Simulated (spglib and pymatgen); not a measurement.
Space group P2₁/c (No. 14); a = 6.461 Å, b = 6.907 Å, c = 19.222 Å, α = γ = 90.00°, β = 91.63°

```json
[
 {"atom": "Na", "site": "4e", "symmetry": "1", "x": "0.2067", "y": "0.1910", "z": "0.2538"},
 {"atom": "Ta", "site": "4e", "symmetry": "1", "x": "0.2578", "y": "0.7842", "z": "0.1166"},
 {"atom": "Cl", "site": "4e", "symmetry": "1", "x": "0.6164", "y": "0.3188", "z": "0.2614"},
 {"atom": "Cl", "site": "4e", "symmetry": "1", "x": "0.4508", "y": "0.1040", "z": "0.4050"},
 {"atom": "Cl", "site": "4e", "symmetry": "1", "x": "0.0818", "y": "0.4967", "z": "0.1566"},
 {"atom": "Cl", "site": "4e", "symmetry": "1", "x": "0.1113", "y": "0.7460", "z": "0.0083"},
 {"atom": "Cl", "site": "4e", "symmetry": "1", "x": "0.0409", "y": "0.4636", "z": "0.3447"},
 {"atom": "Cl", "site": "4e", "symmetry": "1", "x": "0.4131", "y": "0.0753", "z": "0.0918"}
]
```

Q: Decompose the zone-centre vibrations into irreducible representations and say which are IR or Raman active.

A: Point group 2/m, 32 atoms in the primitive cell, 96 modes. Γ = 24Ag + 24Bg + 24Au + 24Bu. Acoustic: Au + 2Bu. IR active: 23Au + 22Bu. Raman active: 24Ag + 24Bg. Silent: none. (Labels as in phonopy's character tables, standard setting.)

Structure: Materials Project mp-28179, relaxed with DFT. (spglib and pymatgen; tolerance 0.01 Å.)
